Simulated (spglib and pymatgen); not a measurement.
```cif
data_Cs4O16Tc4
_chemical_formula_sum 'Cs4 Tc4 O16'
_space_group_name_H-M_alt 'Pnma'
_space_group_IT_number 62
_space_group_name_Hall '-P 2ac 2n'
_cell_length_a 5.66422
_cell_length_b 5.97483
_cell_length_c 14.25452
_cell_angle_alpha 90.000
_cell_angle_beta 90.000
_cell_angle_gamma 90.000
loop_
_atom_site_label
_atom_site_type_symbol
_atom_site_symmetry_multiplicity
_atom_site_Wyckoff_symbol
_atom_site_fract_x
_atom_site_fract_y
_atom_site_fract_z
_atom_site_occupancy
Cs1 Cs 4 c 0.02721 0.25000 0.12729 1
Tc1 Tc 4 c 0.04595 0.75000 0.38099 1
O1 O 8 d 0.01269 0.01611 0.68401 1
O2 O 4 c 0.16168 0.25000 0.91243 1
O3 O 4 c 0.12626 0.25000 0.52069 1
```

With the formal charges Cs +1, Tc +7, O -2, give the electrostatic site potentials and the Ewald energy per formula unit.

Ewald energy -354.76 eV per CsTcO4 (-34229 kJ/mol). Potentials: Cs (4c) -12.01 V, Tc (4c) -66.38 V, O (8d) 28.62 V, O (4c at 0.162, 0.250, 0.912) 29.19 V, O (4c at 0.126, 0.250, 0.521) 29.98 V (zero of potential: the cell average). This is the point-charge term alone, without repulsion, polarisation or covalency.

Coordinates from mp-27250 of the Materials Project (computed, not measured). Worked out with spglib and pymatgen to 0.01 Å.
